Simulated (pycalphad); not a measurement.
An equivalent pycalphad script:

```python
from pycalphad import Database, equilibrium, calculate, variables as v
import numpy as np
db = Database('COST507.tdb')
comps = ['AL', 'LI', 'MG', 'VA']
phases = ['AL12MG17', 'AL2LI3', 'AL4LI9', 'ALLI', 'ALLIMG_TAU', 'ALMG_BETA', 'ALMG_EPS', 'ALMG_GAMMA', 'BCC_A2', 'FCC_A1', 'HCP_A3', 'LIQUID']
eq = equilibrium(db, comps, phases, {v.X('LI'): 0.0372, v.X('MG'): 0.0693, v.T: np.arange(1100, 349, -40), v.P: 101325, v.N: 1}, output=['HM', 'SM'])
```

Computed with pycalphad from the COST 507 light-alloy database (1999), at 1 atm. The data set is of 1999 and partly superseded. Phase fractions are per mole of atoms. Kinetics are ignored, which matters at the lower temperatures.

Results at three of the temperatures:

```
T = 980.00 K, P = 101325 Pa, N = 1 mol of atoms
G = -45622 J/mol, H = 28571 J/mol, S = 75.71 J/(mol K)  (SER reference)
chemical potentials (J/mol): Al -42089, Li -84381, Mg -70372
phase             fraction      x(Al)      x(Li)      x(Mg)
LIQUID              1.0000     0.8935     0.0372     0.0693
```

```
T = 740.00 K, P = 101325 Pa, N = 1 mol of atoms
G = -29897 J/mol, H = 11796 J/mol, S = 56.34 J/(mol K)  (SER reference)
chemical potentials (J/mol): Al -27638, Li -63402, Mg -41024
phase             fraction      x(Al)      x(Li)      x(Mg)
FCC_A1              1.0000     0.8935     0.0372     0.0693
```

```
T = 380.00 K, P = 101325 Pa, N = 1 mol of atoms
G = -12899 J/mol, H = 575 J/mol, S = 35.46 J/(mol K)  (SER reference)
chemical potentials (J/mol): Al -11082, Li -46638, Mg -18212
phase             fraction      x(Al)      x(Li)      x(Mg)
FCC_A1              0.7870     0.9771     0.0076     0.0153
ALMG_BETA           0.1473     0.6114       none     0.3886
ALLI                0.0657     0.5246     0.4754   4.41e-05
```

Changes of the phase set, refined by bisection:

```csv
T (°C),phases above,phases below
626.5,LIQUID,FCC_A1 + LIQUID
542.3,FCC_A1 + LIQUID,FCC_A1
292.5,FCC_A1,ALMG_BETA + FCC_A1
287.2,ALMG_BETA + FCC_A1,ALLI + ALMG_BETA + FCC_A1
```

Database names, with the compositions (at.%) that they take in these runs: ALMG_BETA: Al 61 Mg 39; ALLI: Al 52 Li 47. FCC_A1 is fcc. An entry "none" or "no" means that the model of the phase leaves that element out.
